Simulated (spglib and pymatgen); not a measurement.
Ba3NdIrRuO9: one structure

A powder of Ba$_{3}$NdIrRuO$_{9}$ is hexagonal.

Simulated powder pattern, Fe Kα, λ = 1.93735 Å (kinematic, ideal powder, no thermal factors, no anomalous dispersion; the 18 strongest lines at most, above 1 %, up to 2θ = 90°):

```json
[
 {"2θ (°)": "14.85", "I/Imax (%)": "4.9"},
 {"2θ (°)": "22.76", "I/Imax (%)": "15"},
 {"2θ (°)": "31.20", "I/Imax (%)": "20"},
 {"2θ (°)": "37.16", "I/Imax (%)": "65"},
 {"2θ (°)": "37.67", "I/Imax (%)": "100"},
 {"2θ (°)": "43.79", "I/Imax (%)": "9.1"},
 {"2θ (°)": "49.69", "I/Imax (%)": "14"},
 {"2θ (°)": "53.95", "I/Imax (%)": "35"},
 {"2θ (°)": "58.56", "I/Imax (%)": "16"},
 {"2θ (°)": "59.11", "I/Imax (%)": "5.2"},
 {"2θ (°)": "64.00", "I/Imax (%)": "6.2"},
 {"2θ (°)": "66.65", "I/Imax (%)": "5.3"},
 {"2θ (°)": "67.67", "I/Imax (%)": "23"},
 {"2θ (°)": "68.00", "I/Imax (%)": "19"},
 {"2θ (°)": "71.76", "I/Imax (%)": "13"},
 {"2θ (°)": "72.25", "I/Imax (%)": "5.1"},
 {"2θ (°)": "80.44", "I/Imax (%)": "18"},
 {"2θ (°)": "84.00", "I/Imax (%)": "14"}
]
```

Question: Assign Miller indices and find the cell.

Answer: Centring P, a = b = 6.0004 Å, c = 14.9952 Å, α = β = 90.00°, γ = 120.00°. Lines: 14.85° (0002), 22.76° (1 0 -1 1), 31.20° (1 0 -1 3), 37.16° (1 0 -1 4), 37.67° (1 1 -2 0), 43.79° (1 0 -1 5), 49.69° (2 0 -2 3), 53.95° (2 0 -2 4), 58.56° (1 0 -1 7), 59.11° (2 0 -2 5), 64.00° (2 1 -3 3), 66.65° (1 0 -1 8), 67.67° (2 1 -3 4), 68.00° (3 0 -3 0), 71.76° (2 0 -2 7), 72.25° (2 1 -3 5), 80.44° (2 2 -4 0), 84.00° (2 1 -3 7). The structure behind the pattern has space group P6₃mc (No. 186); the lines alone need not fix it.

The structure is the DFT-relaxed one (GGA, GGA+U or r2SCAN) of Materials Project entry mp-1228241. By spglib and pymatgen, symprec 0.01 Å.
